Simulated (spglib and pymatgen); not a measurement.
Simulated powder pattern, Cu Kα1, λ = 1.54056 Å (kinematic, ideal powder, no thermal factors, no anomalous dispersion; the 14 strongest lines at most, above 1 %, up to 2θ = 90°):

| 2θ (°) | I/Imax (%) |
|---|---|
| 19.31 | 33 |
| 21.13 | 36 |
| 22.45 | 34 |
| 22.65 | 21 |
| 24.67 | 88 |
| 28.34 | 67 |
| 29.03 | 100 |
| 34.09 | 18 |
| 36.63 | 40 |
| 37.28 | 33 |
| 39.19 | 38 |
| 40.05 | 24 |
| 49.83 | 17 |
| 59.56 | 18 |

Task: Which structure gives this pattern?
(A) ZnSO4, Pnma (No. 62), a = 8.6020 Å, b = 6.6679 Å, c = 4.7528 Å, α = β = γ = 90.00°
(B) Zn3(PO4)2, C2/c (No. 15), a = 8.1900 Å, b = 5.6410 Å, c = 14.9658 Å, α = γ = 90.00°, β = 104.93°
(C) ZnH2O2, P2₁2₁2₁ (No. 19), a = 4.8734 Å, b = 5.1919 Å, c = 8.1078 Å, α = β = γ = 90.00°
(D) ZnH2O2, P2₁2₁2₁ (No. 19), a = 4.7945 Å, b = 5.0422 Å, c = 8.5447 Å, α = β = γ = 90.00°

Result: B, Zn3(PO4)2, C2/c (No. 15), a = 8.1900 Å, b = 5.6410 Å, c = 14.9658 Å, α = γ = 90.00°, β = 104.93°

Other candidates: ZnH2O2, DFT-relaxed, Materials Project mp-625830; ZnH2O2, DFT-relaxed, Materials Project mp-697146; ZnSO4, DFT-relaxed, Materials Project mp-5126.

Coordinates from mp-557920 of the Materials Project (computed, not measured). By spglib and pymatgen, symprec 0.01 Å.
